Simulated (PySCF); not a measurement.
Vertical excitations of a molecule C2H5NO2Si from TDA-PBE0/def2-SVPD (PySCF 2.14.0), as energy in eV (oscillator strength): 4.18 (0.001), 5.42 (0.010), 6.24 (0.218), 6.74 (0.100), 7.00 (0.049), 7.22 (0.001), 7.35 (0.001), 7.49 (0.011), 7.57 (0.003), 7.74 (0.127). Lowest triplet (TDA): 3.70 eV. Geometry: r2SCAN-D4/def2-SVP. Other conformers were not sampled.

Which molecule gave these data?
(A) CO[SiH2]N=C=O
(B) O=C/N=C/O[SiH3]
(C) N[SiH]1OC=CO1
(D) O[SiH2]C1=NCO1

B, O=C/N=C/O[SiH3]
